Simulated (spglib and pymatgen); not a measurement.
# Rb₃SbS₃: a form to analyse

Space group P2₁3 (No. 198); a = b = c = 9.893 Å, α = β = γ = 90.00°

```json
[
 {"atom": "Rb", "site": "4a", "symmetry": ".3.", "x": "0.0590", "y": "0.0590", "z": "0.0590"},
 {"atom": "Rb", "site": "4a", "symmetry": ".3.", "x": "0.5631", "y": "0.5631", "z": "0.5631"},
 {"atom": "Rb", "site": "4a", "symmetry": ".3.", "x": "0.8218", "y": "0.8218", "z": "0.8218"},
 {"atom": "Sb", "site": "4a", "symmetry": ".3.", "x": "0.2768", "y": "0.2768", "z": "0.2768"},
 {"atom": "S", "site": "12b", "symmetry": "1", "x": "0.0409", "y": "0.2557", "z": "0.3453"}
]
```

Question: Compute the powder pattern for Cu Kα radiation (λ = 1.54184 Å).

Answer: Simulated powder pattern, Cu Kα, λ = 1.54184 Å (kinematic, ideal powder, no thermal factors, no anomalous dispersion; the 30 strongest lines at most, above 1 %, up to 2θ = 90°):

| 2θ (°) | I/Imax (%) | hkl |
|---|---|---|
| 15.51 | 19 | (111) |
| 17.93 | 6.7 | (200) |
| 20.07 | 5.7 | (201)+(210) |
| 22.01 | 15 | (211) |
| 25.47 | 64 | (220) |
| 28.53 | 100 | (301)+(310) |
| 29.96 | 12 | (311) |
| 33.90 | 52 | (321)+(312) |
| 39.71 | 5.8 | (331) |
| 40.79 | 6.8 | (420)+(402) |
| 42.88 | 11 | (332) |
| 44.88 | 20 | (422) |
| 46.82 | 41 | (431)+(413) |
| 47.77 | 15 | (511)+(333) |
| 50.53 | 14 | (512)+(521) |
| 53.18 | 4.6 | (522)+(441) |
| 54.90 | 7.0 | (531)+(513) |
| 57.42 | 14 | (523)+(611) |
| 59.86 | 8.7 | (504)+(621) |
| 60.66 | 15 | (541)+(514) |
| 63.81 | 4.6 | (631)+(613) |
| 65.35 | 5.9 | (444) |
| 69.12 | 4.6 | (614)+(641) |
| 69.87 | 10 | (721)+(712) |
| 71.34 | 7.9 | (624)+(642) |
| 75.70 | 4.7 | (615)+(651) |
| 77.84 | 4.8 | (810)+(652) |
| 84.19 | 9.7 | (734)+(831) |
| 86.28 | 5.0 | (832)+(823) |
| 86.98 | 5.9 | (725)+(752) |

The structure is the DFT-relaxed one (GGA, GGA+U or r2SCAN) of Materials Project entry mp-1193319. Analysis: spglib and pymatgen, 0.01 Å.
